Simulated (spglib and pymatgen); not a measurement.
Given:

```
CELL_PARAMETERS angstrom
     12.04272     0.00000     0.00000
      0.00000    12.04272     0.00000
      0.00000     0.00000     3.69269
ATOMIC_POSITIONS crystal
  Zr 0.00000 0.00000 0.00000
  Zr 0.50000 0.50000 0.00000
  Zr 0.10326 0.18169 0.50000
  Zr 0.89674 0.81831 0.50000
  Zr 0.81831 0.10326 0.50000
  Zr 0.18169 0.89674 0.50000
  Zr 0.60326 0.31831 0.50000
  Zr 0.39674 0.68169 0.50000
  Zr 0.31831 0.39674 0.50000
  Zr 0.68169 0.60326 0.50000
  Zr 0.09606 0.40394 0.00000
  Zr 0.90394 0.59606 0.00000
  Zr 0.59606 0.09606 0.00000
  Zr 0.40394 0.90394 0.00000
  Zr 0.38048 0.11952 0.50000
  Zr 0.61952 0.88048 0.50000
  Zr 0.88048 0.38048 0.50000
  Zr 0.11952 0.61952 0.50000
  Ni 0.25371 0.24629 0.00000
  Ni 0.74629 0.75371 0.00000
  Ni 0.75371 0.25371 0.00000
  Ni 0.24629 0.74629 0.00000
  P  0.22437 0.05686 0.00000
  P  0.77563 0.94314 0.00000
  P  0.94314 0.22437 0.00000
  P  0.05686 0.77563 0.00000
  P  0.72437 0.44314 0.00000
  P  0.27563 0.55686 0.00000
  P  0.44314 0.27563 0.00000
  P  0.55686 0.72437 0.00000
```

Determine the space group and list the independent atoms.

Tetragonal, point group 4/mmm, Pearson symbol tP30; the primitive cell holds 30 atoms. Sites, in one of the equivalent choices of origin:

Space group P4/mbm (No. 127); a = 12.043 Å, b = 12.043 Å, c = 3.693 Å, α = 90.00°, β = 90.00°, γ = 90.00°

| atom | site | symmetry | x | y | z |
|---|---|---|---|---|---|
| Zr | 2a | 4/m.. | 0.0000 | 0.0000 | 0.0000 |
| Zr | 8j | m.. | 0.1033 | 0.1817 | 0.5000 |
| Zr | 4g | m.2m | 0.0961 | 0.4039 | 0.0000 |
| Zr | 4h | m.2m | 0.3805 | 0.1195 | 0.5000 |
| Ni | 4g | m.2m | 0.2537 | 0.2463 | 0.0000 |
| P | 8i | m.. | 0.2244 | 0.0569 | 0.0000 |

Coordinates from mp-505278 of the Materials Project (computed, not measured). Worked out with spglib and pymatgen to 0.01 Å.
